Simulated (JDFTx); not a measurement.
An input for a modified build of JDFTx (BaAu2(1 0 -1 0), CANDLE, water, 2 M KCl; bohr, hartree) and the course of its log:

```
lattice \
  7.9634192727 0.0000000000 0.0000000000 \
  0.0000000000 9.1848816613 0.0000000000 \
  0.0000000000 0.0000000000 38.1724677174
coords-type Lattice
ion Au 0.5000000000 0.8146232370 -0.0347298340 0
ion Au 0.5000000000 0.3146232370 0.0347298340 0
ion Ba 0.0000000000 0.3146232370 -0.0917830387 0
ion Ba 0.0000000000 0.8146232370 0.0917830387 0
ion-species pseudo/au_pbe_v1.upf
ion-species pseudo/ba_pbe_v1.upf
elec-cutoff 20 100
elec-ex-corr gga-PBE
coulomb-interaction Slab 001
coulomb-truncation-embed 0 0 0
kpoint-folding 6 4 1
elec-smearing Fermi 0.01
elec-n-bands 31
target-mu -0.016170
electronic-scf nIterations 100 energyDiffThreshold 1e-07
fluid LinearPCM
pcm-variant CANDLE
fluid-solvent H2O
fluid-cation K+ 2
fluid-anion Cl- 2
fluid-minimize nIterations 400 knormThreshold 1e-12
wavefunction read f0.wfns
elec-initial-eigenvals f0.eigenvals
elec-initial-fillings read f0.fillings
fluid-initial-state f0.fluidState
dump-name f0_u0.$VAR
dump End State Ecomponents EigStats BandEigs Forces ElecDensity IonicPositions Fillings Kpoints Dtot FluidDebug BoundCharge FluidDensity
```

```
[one cycle in 5 is shown, and the last three; fluid-solver lines are left out]
	FillingsUpdate:  mu: -0.016170000  nElectrons: 45.802782
SCF: Cycle:  0   G: -119.862435499372452   dG: +2.475e-01   |Residual|: 1.049e-01   |deigs|: 6.878e-08
	FillingsUpdate:  mu: -0.016170000  nElectrons: 53.991333
SCF: Cycle:  5   G: -113.243020278249787   dG: +7.876e-02   |Residual|: 3.929e-01   |deigs|: 1.655e-03
	FillingsUpdate:  mu: -0.016170000  nElectrons: 52.603380
SCF: Cycle: 10   G: -114.769282950181150   dG: -5.785e-01   |Residual|: 3.442e-01   |deigs|: 3.924e-03
	FillingsUpdate:  mu: -0.016170000  nElectrons: 45.120391
SCF: Cycle: 15   G: -120.089942475045618   dG: +1.156e-01   |Residual|: 6.056e-02   |deigs|: 1.757e-02
	FillingsUpdate:  mu: -0.016170000  nElectrons: 45.553635
SCF: Cycle: 20   G: -119.895281095207295   dG: -6.868e-02   |Residual|: 8.994e-02   |deigs|: 3.709e-03
	FillingsUpdate:  mu: -0.016170000  nElectrons: 45.807477
SCF: Cycle: 25   G: -120.020365115614368   dG: +1.599e-02   |Residual|: 8.076e-02   |deigs|: 2.778e-03
	FillingsUpdate:  mu: -0.016170000  nElectrons: 45.671261
SCF: Cycle: 30   G: -119.867115161123550   dG: +2.016e-02   |Residual|: 8.438e-02   |deigs|: 3.071e-03
	FillingsUpdate:  mu: -0.016170000  nElectrons: 45.967518
SCF: Cycle: 35   G: -119.909226013696440   dG: +1.125e-01   |Residual|: 8.258e-02   |deigs|: 5.398e-03
	FillingsUpdate:  mu: -0.016170000  nElectrons: 45.610201
SCF: Cycle: 40   G: -119.915278201423916   dG: +1.919e-02   |Residual|: 8.243e-02   |deigs|: 1.356e-03
	FillingsUpdate:  mu: -0.016170000  nElectrons: 43.413633
SCF: Cycle: 45   G: -120.177836198001287   dG: -1.161e-01   |Residual|: 4.995e-02   |deigs|: 1.824e-02
	FillingsUpdate:  mu: -0.016170000  nElectrons: 43.536053
SCF: Cycle: 50   G: -120.193223585205146   dG: -6.519e-02   |Residual|: 4.855e-02   |deigs|: 1.549e-02
	FillingsUpdate:  mu: -0.016170000  nElectrons: 46.195271
SCF: Cycle: 55   G: -120.009328318795511   dG: +6.025e-02   |Residual|: 7.393e-02   |deigs|: 3.039e-03
	FillingsUpdate:  mu: -0.016170000  nElectrons: 46.009879
SCF: Cycle: 60   G: -119.769930036180824   dG: +2.280e-01   |Residual|: 9.916e-02   |deigs|: 9.871e-03
	FillingsUpdate:  mu: -0.016170000  nElectrons: 46.652518
SCF: Cycle: 65   G: -119.868507365870997   dG: -2.017e-02   |Residual|: 9.538e-02   |deigs|: 1.534e-03
	FillingsUpdate:  mu: -0.016170000  nElectrons: 45.573355
SCF: Cycle: 70   G: -120.210017440322659   dG: +9.276e-03   |Residual|: 4.457e-02   |deigs|: 1.515e-03
	FillingsUpdate:  mu: -0.016170000  nElectrons: 46.555988
SCF: Cycle: 75   G: -120.224492801983700   dG: -4.530e-02   |Residual|: 5.290e-02   |deigs|: 4.667e-03
	FillingsUpdate:  mu: -0.016170000  nElectrons: 46.593485
SCF: Cycle: 80   G: -120.108420604155270   dG: -5.638e-02   |Residual|: 5.834e-02   |deigs|: 6.597e-03
	FillingsUpdate:  mu: -0.016170000  nElectrons: 46.430127
SCF: Cycle: 85   G: -119.786994576713937   dG: +1.182e-02   |Residual|: 9.309e-02   |deigs|: 3.253e-03
	FillingsUpdate:  mu: -0.016170000  nElectrons: 44.381884
SCF: Cycle: 90   G: -119.928424600651439   dG: +2.275e-01   |Residual|: 1.288e-01   |deigs|: 1.711e-02
	FillingsUpdate:  mu: -0.016170000  nElectrons: 45.464863
SCF: Cycle: 95   G: -120.268259413926458   dG: -1.371e-01   |Residual|: 6.455e-02   |deigs|: 1.641e-02
	FillingsUpdate:  mu: -0.016170000  nElectrons: 53.499495
SCF: Cycle: 97   G: -113.519459684424774   dG: +6.727e+00   |Residual|: 3.218e-01   |deigs|: 1.233e-01
	FillingsUpdate:  mu: -0.016170000  nElectrons: 46.250484
SCF: Cycle: 98   G: -120.218321343738239   dG: -6.699e+00   |Residual|: 4.984e-02   |deigs|: 1.047e-01
	FillingsUpdate:  mu: -0.016170000  nElectrons: 45.637675
SCF: Cycle: 99   G: -120.205467443644565   dG: +1.285e-02   |Residual|: 4.578e-02   |deigs|: 4.000e-03
SCF: None of the convergence criteria satisfied after 100 iterations.
IonicMinimize: Iter:   0  G: -120.205467443644565  |grad|_K:  0.000e+00
IonicMinimize: Converged (|grad|_K<1.000000e-04).
```

This run gave no converged result. The electronic loop ended without meeting its threshold, so the last energy, electron count and forces aren't results.
